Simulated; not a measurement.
# Unnamed-code run on a (100) slab of La (cut from a parent of space group no. 194; 12 atoms in the cell): self-consistent single point

Computed with PBE, PAW files (plane waves; the unnamed code).

Input:

Input for a build of the unnamed code from before 0.2:
```yaml
crystal:
  lattice:
    - [3.822125, 0.000000, 0.000000]
    - [0.000000, 12.123141, 0.000000]
    - [0.000000, 0.000000, 18.767200]
  atoms:
    - { symbol: La, position: [0.750000, 0.000000, 0.324817] }
    - { symbol: La, position: [0.750000, 0.500000, 0.324817] }
    - { symbol: La, position: [0.250000, 0.250000, 0.383211] }
    - { symbol: La, position: [0.250000, 0.750000, 0.266422] }
    - { symbol: La, position: [0.250000, 0.000000, 0.500000] }
    - { symbol: La, position: [0.250000, 0.500000, 0.500000] }
    - { symbol: La, position: [0.750000, 0.250000, 0.558394] }
    - { symbol: La, position: [0.750000, 0.750000, 0.441606] }
    - { symbol: La, position: [0.750000, 0.000000, 0.675183] }
    - { symbol: La, position: [0.750000, 0.500000, 0.675183] }
    - { symbol: La, position: [0.250000, 0.250000, 0.733578] }
    - { symbol: La, position: [0.250000, 0.750000, 0.616789] }
kpoints:
  mp_grid:
    grid: [6, 2, 1]
hamiltonian:
  xc: pbe
  pseudopotentials:
    paw: { folder: ./paw }
    kind: paw
scf:
  occupations:
    method: fermi_dirac
    width: 0.01 Ry
output:
  forces: true
  eigenvalues: true
  stress: true
```

Output, abridged:

```
WARN basis.ecutwfc = 420 eV, the default
WARN dft: RAYON_NUM_THREADS=1 ignored (pool sized by the plan → 1); use --threads N
scf.n_bands auto-derived: 95 (N_el = 132.0; filled up to band 66; 80 by the electrons, moments and atoms)
Pseudopotentials: kind: paw
Pseudopotential: La, paw, valence charge 11
Crystal: 12 atoms, lattice volume = 869.600 Å³
Basis set: ecut = 420 eV, 16995 PW (Γ), exchange–correlation on 54×180×256 points (8 copies of the dense FFT grid, shifted against one another)
Bands: 95, of which v1, the nominal top of the filled ones, is band 66 counted from 1 (65 counted from 0)
Symmetry: 8 space group operations
Space group: Pmma (ITA 51), of the structure as read, at distance tolerance 9.5e-5 Å
k-points: 8 of 12
Initial density: superposition of atomic densities (neutral atoms: chi_scale 0, normalization atom)
Initial wavefunctions: pseudopotential atomic-orbital guess
Eigensolver: davidson
Functional: x = pbe(κ = 0.804, μ = 0.2195149727645171), c = pbe(β = 0.06672455060314922)
SCF iter   1: F=—  HF=-75008.445765 eV  |F-HF|=—  |Δ(HF+E_count)|=         —  Δρ=2.21e-2  dr2=8.78e1  ethr=3.10e-3  ⟨swp⟩=10.0  Hψ=4541  notcnv=0
all-band conjugate gradients solve this SCF's bands
preconditioner: auto → LDOS
SCF iter   2: F=—  HF=-75003.652368 eV  |F-HF|=—  |Δ(HF+E_count)|=    4.79e0  Δρ=2.31e-2  dr2=9.14e1  ethr=3.10e-3  ⟨swp⟩=20.5  Hψ=8154  notcnv=1  defer=20
SCF iter   3: F=—  HF=-75000.504210 eV  |F-HF|=—  |Δ(HF+E_count)|=    3.15e0  Δρ=5.80e-3  dr2=6.41e0  ethr=3.10e-3  ⟨swp⟩=4.2  Hψ=3053  notcnv=0
SCF iter   4: F=—  HF=-74999.926618 eV  |F-HF|=—  |Δ(HF+E_count)|=   5.78e-1  Δρ=2.00e-3  dr2=3.62e-1  ethr=3.10e-3  ⟨swp⟩=9.2  Hψ=1763  notcnv=0  defer=19
SCF iter   5: F=—  HF=-74999.930373 eV  |F-HF|=—  |Δ(HF+E_count)|=   3.75e-3  Δρ=1.07e-3  dr2=1.81e-1  ethr=2.74e-4  ⟨swp⟩=7.6  Hψ=1817  notcnv=0  defer=18
SCF iter   6: F=—  HF=-74999.921346 eV  |F-HF|=—  |Δ(HF+E_count)|=   9.03e-3  Δρ=4.18e-4  dr2=1.75e-2  ethr=1.37e-4  ⟨swp⟩=2.9  Hψ=872  notcnv=0  defer=1
SCF iter   7: F=—  HF=-74999.920796 eV  |F-HF|=—  |Δ(HF+E_count)|=   5.51e-4  Δρ=1.07e-4  dr2=7.86e-4  ethr=1.32e-5  ⟨swp⟩=6.5  Hψ=1818  notcnv=0
SCF iter   8: F=—  HF=-74999.920738 eV  |F-HF|=—  |Δ(HF+E_count)|=   5.74e-5  Δρ=3.79e-5  dr2=7.89e-5  ethr=5.96e-7  ⟨swp⟩=14.2  Hψ=2774  notcnv=0
SCF iter   9: F=—  HF=-74999.920450 eV  |F-HF|=—  |Δ(HF+E_count)|=   2.88e-4  Δρ=1.94e-5  dr2=2.51e-5  ethr=5.98e-8  ⟨swp⟩=10.4  Hψ=2387  notcnv=0
SCF iter  10: F=—  HF=-74999.920451 eV  |F-HF|=—  |Δ(HF+E_count)|=   6.07e-7  Δρ=6.52e-6  dr2=1.58e-6  ethr=1.90e-8  ⟨swp⟩=4.4  Hψ=1493  notcnv=0
SCF iter  11: F=—  HF=-74999.920451 eV  |F-HF|=—  |Δ(HF+E_count)|=   8.11e-7  Δρ=2.95e-6  dr2=1.21e-6  ethr=1.19e-9  ⟨swp⟩=19.4  Hψ=3351  notcnv=0
SCF iter  12: F=—  HF=-74999.920451 eV  |F-HF|=—  |Δ(HF+E_count)|=   4.88e-7  Δρ=1.50e-6  dr2=3.81e-7  ethr=9.18e-10  ⟨swp⟩=3.4  Hψ=1017  notcnv=0
SCF iter  13: F=-74999.920452 eV  HF=-74999.920452 eV  |F-HF|=8.35e-9  |Δ(HF+E_count)|=   1.31e-6  Δρ=3.95e-7  dr2=1.25e-8  ethr=7.58e-11  ⟨swp⟩=29.8  Hψ=6735  notcnv=0
SCF 1 converged in 13 iterations: F = -74999.920452 eV  dr2 = 1.25e-8
SCF converged after 13 iterations
Free energy (F): -74999.920452 eV
Harris-Foulkes:  -74999.920452 eV  (|F-HF|=8.35e-9)
Internal energy: -74998.479314 eV  (E = F + TS)
E sigma→0 (E₀):  -74999.199883 eV
Entropy (-TS):   -1.441138 eV (-120.095 meV/atom)
Fermi energy:    4.292951 eV
--- Per-component energies (eV) ---
  E_band       = -1448.326100
  E_kinetic    = 2217.919353
  E_local      = -28709.327487  (includes V_loc(G=0)·N_el)
  E_nonlocal   = 1046.760369
  E_hartree    = 13294.849515
  E_xc         = -1700.595023
  E_vxc        = -1722.036553  (∫ρ·V_xc dr)
  E_paw        = -64994.699239  (= ΣΔE_a)
  E_vpaw       = -871.321443  (= ΣTr[D̂ρ^β])
  E_aug_tail   = -0.000008  (compensation charges beyond the density's cutoff)
  E_ewald      = 3846.613207
  E_smearing   = -1.441138  (= −TS)
  E_closure    = 0.000000  (closes the sum)
  Σ components = -74999.920452   (vs F -74999.920452, Δ=0.00e0)
--- Forces (eV/Å), atoms counted from 1 ---
  atom   1  La    -0.00000000    -0.07201439     0.13159897
  atom   2  La     0.00000000     0.07201439     0.13159897
  atom   3  La    -0.00000000     0.00000000     0.17755432
  atom   4  La     0.00000000    -0.00000000     0.26265096
  atom   5  La     0.00000000     0.00000000     0.00000000
  atom   6  La     0.00000000     0.00000000     0.00000000
  atom   7  La    -0.00000000    -0.00000000     0.06584629
  atom   8  La     0.00000000     0.00000000    -0.06584629
  atom   9  La     0.00000000     0.07201439    -0.13159897
  atom  10  La    -0.00000000    -0.07201439    -0.13159897
  atom  11  La    -0.00000000     0.00000000    -0.26265096
  atom  12  La     0.00000000    -0.00000000    -0.17755432
  max |Σ_I F_I| component: 1.11e-16 eV/Å
--- Stress (GPa, compression-positive) ---
       -1.076685      -0.000000       0.000000
       -0.000000      -0.787256      -0.000000
        0.000000      -0.000000      -0.863138
  P = ⅓ Tr σ = -0.9090 GPa (-9.090 kbar)
  The stress holds the Pulay correction. Without it, at fixed plane waves, as pw.x and ABINIT print it: P = -0.9114 GPa
--- Band table (eV; the first three rows and the last of 8) ---
  k-point 0: bands = ["-28.9413", "-28.9408", "-28.7697", "-28.7641", "-28.7630", "-28.7607", "-28.6110", "-28.6109", "-28.4225", "-28.3668", "-28.3658", "-28.3046", "-13.0135", "-12.9551", "-12.9011", "-12.8451", "-12.8222", "-12.6867", "-12.6188", [...]
  k-point 1: bands = ["-28.9407", "-28.9407", "-28.7767", "-28.7767", "-28.7518", "-28.7518", "-28.6115", "-28.6115", "-28.4064", "-28.4064", "-28.3233", "-28.3233", "-12.9049", "-12.9049", "-12.8808", "-12.8808", "-12.8108", "-12.8108", "-12.7256", [...]
  k-point 2: bands = ["-28.9257", "-28.9254", "-28.7554", "-28.7506", "-28.7500", "-28.7480", "-28.6015", "-28.6007", "-28.4031", "-28.3548", "-28.3540", "-28.3005", "-12.9369", "-12.8860", "-12.8546", "-12.8249", "-12.7660", "-12.6559", "-12.6553", [...]
  k-point 7: bands = ["-28.8781", "-28.8781", "-28.7110", "-28.7110", "-28.7097", "-28.7097", "-28.5720", "-28.5720", "-28.3183", "-28.3183", "-28.3163", "-28.3163", "-12.9772", "-12.9772", "-12.9181", "-12.9181", "-12.8655", "-12.8655", "-12.7883", [...]
```

The run converged in 13 iterations.

The starting cell comes from a database of computed structures (which also holds hypothetical and non-ambient phases and stackings), without a prior relaxation at this level. The slab is cut from that crystal, and its faces are unrelaxed. Its lattice was rescaled in the plane by a random factor within 2.5 % of one.

Cost on one core of a shared machine: roughly 2 min.
